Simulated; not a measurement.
A model phase of Te$_{2}$Mo is trigonal.

Simulated powder pattern, Fe Kα, λ = 1.93735 Å (kinematic, ideal powder, no thermal factors, no anomalous dispersion; the 18 strongest lines at most, above 1 %, up to 2θ = 90°):

```tsv
2θ (°)	I/Imax (%)
14.12	100
28.45	22
36.98	63
37.93	26
41.54	32
44.08	66
50.37	68
54.02	39
58.88	15
66.01	40
67.89	11
73.39	10
76.40	11
78.14	7.9
81.08	4.9
81.69	7.4
82.82	11
87.46	16
```

**Question.** Assign Miller indices and find the cell.

**Answer.** Centring R, a = 3.557 Å, b = 3.557 Å, c = 23.650 Å, α = 90.00°, β = 90.00°, γ = 120.00°. Lines: 14.12° (0003), 28.45° (0006), 36.98° (1 0 -1 1), 37.93° (0 1 -1 2), 41.54° (1 0 -1 4), 44.08° (0 1 -1 5), 50.37° (1 0 -1 7), 54.02° (0 1 -1 8), 58.88° (0 0 0 12), 66.01° (1 1 -2 0), 67.89° (1 1 -2 3), 73.39° (1 1 -2 6), 76.40° (1 0 -1 13), 78.14° (0 2 -2 1), 81.08° (0 2 -2 4), 81.69° (0 1 -1 14), 82.82° (2 0 -2 5), 87.46° (0 2 -2 7). The structure behind the pattern has space group R3m, hexagonal axes (No. 160); the lines alone need not fix it.

The structure was relaxed: PBE, not spin-polarised, no dispersion term. The cell is a decorated prototype, which may or may not be a known phase. Worked out with spglib and pymatgen to 0.01 Å.
